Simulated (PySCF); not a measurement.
Gas-phase reaction: 2 GeH2 + C2H4 + 4 H = 2 CH3GeH3

Method: PySCF energies plus ideal-gas RRHO corrections (1 bar). † marks an energy on the PBE0/def2-TZVP geometry and frequencies; other levels use their own. MP2 and CCSD(T) freeze the core. 6-31G* has spherical d functions here. Open shells (unrestricted): H (multiplicity 2); the rest are closed-shell singlets. B3LYP is the form with VWN-RPA correlation. Ge: all electrons, no relativistic terms. GeH2: computed as isolated molecules; such fragments, hydroxides, amides, oligomers or adducts are transient or little studied in the gas. MP2 isn't extrapolated to the basis-set limit. CCSD(T) isn't extrapolated to the basis-set limit.

| level | ΔH°(298 K), kJ |
|---|---|
| B3LYP/6-31G* | -1310 |
| B3LYP/def2-TZVP† | ? |
| CCSD(T)/def2-SVP† | ? |
| CCSD(T)/def2-TZVPP† | -1369 |
| HF/6-31G* | ? |
| HF/def2-TZVP† | -1104 |
| MP2/def2-SVP† | ? |
| MP2/def2-TZVPP† | -1364 |
| PBE/def2-SVP | -1315 |
| PBE0/def2-SVP† | -1348 |
| ωB97M-V/def2-TZVP† | -1343 |

Some entries are withheld; supply them.


- B3LYP/def2-TZVP†, ΔH°(298 K), kJ: -1313
- CCSD(T)/def2-SVP†, ΔH°(298 K), kJ: -1306
- HF/6-31G*, ΔH°(298 K), kJ: -1094
- MP2/def2-SVP†, ΔH°(298 K), kJ: -1308
